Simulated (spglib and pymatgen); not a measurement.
**Sm$_{2}$Ge$_{5}$Ir$_{3}$ in Ibam**

```cif
data_Ge20Ir12Sm8
_chemical_formula_sum 'Sm8 Ge20 Ir12'
_space_group_name_H-M_alt 'Ibam'
_space_group_IT_number 72
_space_group_name_Hall '-I 2 2c'
_cell_length_a 10.20395
_cell_length_b 11.82866
_cell_length_c 6.05508
_cell_angle_alpha 90.000
_cell_angle_beta 90.000
_cell_angle_gamma 90.000
loop_
_atom_site_label
_atom_site_type_symbol
_atom_site_symmetry_multiplicity
_atom_site_Wyckoff_symbol
_atom_site_fract_x
_atom_site_fract_y
_atom_site_fract_z
_atom_site_occupancy
Sm1 Sm 8 j 0.27300 0.13251 0.00000 1
Ge1 Ge 4 b 0.00000 0.50000 0.25000 1
Ge2 Ge 8 g 0.00000 0.22457 0.25000 1
Ge3 Ge 8 j 0.34039 0.39998 0.00000 1
Ir1 Ir 8 j 0.11094 0.35867 0.00000 1
Ir2 Ir 4 a 0.00000 0.00000 0.25000 1
```

Do the factor-group analysis of the Γ-point phonons.

Point group mmm, 20 atoms in the primitive cell, 60 modes. Γ = 7Ag + 10B1g + 6B2g + 7B3g + 4Au + 7B1u + 9B2u + 10B3u. Acoustic: B1u + B2u + B3u. IR active: 6B1u + 8B2u + 9B3u. Raman active: 7Ag + 10B1g + 6B2g + 7B3g. Silent: 4Au. (Labels as in phonopy's character tables, standard setting.)

The structure is the DFT-relaxed one (GGA, GGA+U or r2SCAN) of Materials Project entry mp-983234. Analysis: spglib and pymatgen, 0.01 Å.
